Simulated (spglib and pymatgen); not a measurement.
Space group Pm-3m (No. 221); a = 3.243 Å, b = 3.243 Å, c = 3.243 Å, α = 90.00°, β = 90.00°, γ = 90.00°

```
atom  site  symmetry       x       y       z
----  ----  --------  ------  ------  ------
Hf      1a      m-3m  0.0000  0.0000  0.0000
Os      1b      m-3m  0.5000  0.5000  0.5000
```

**Question.** Decompose the zone-centre vibrations into irreducible representations and say which are IR or Raman active.

**Answer.** Point group m-3m, 2 atoms in the primitive cell, 6 modes. Γ = 2T1u. Acoustic: T1u. IR active: T1u. Raman active: none. Silent: none. (Labels as in phonopy's character tables, standard setting.)

The structure is the DFT-relaxed one (GGA, GGA+U or r2SCAN) of Materials Project entry mp-11452. (spglib and pymatgen; tolerance 0.01 Å.)
